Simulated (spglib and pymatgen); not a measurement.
SnWO₄: orthorhombic, a = 5.6320 Å, b = 12.0764 Å, c = 5.0510 Å, α = 90.00°, β = 90.00°, γ = 90.00°.

**Question.** Give the spacings of the planes (3 0 -2) and (0 2 -1) and the angle between them.

**Answer.** d(3 0 -2) = 1.507 Å, d(0 2 -1) = 3.874 Å, angle between normals 62.8°; both lie in the zone [436].

**Question.** Compute d for (-1 2 2) and (301) and their interplanar angle.

**Answer.** d(-1 2 2) = 2.153 Å, d(301) = 1.760 Å, angle between normals 93.5°; both lie in the zone [2 7 -6].

**Question.** Give the spacings of the planes (3 2 -2) and (313) and the angle between them.

**Answer.** d(3 2 -2) = 1.462 Å, d(313) = 1.247 Å, angle between normals 83.5°; both lie in the zone [8 -15 -3].

Structure: Materials Project mp-17700, relaxed with DFT. By spglib and pymatgen, symprec 0.01 Å.
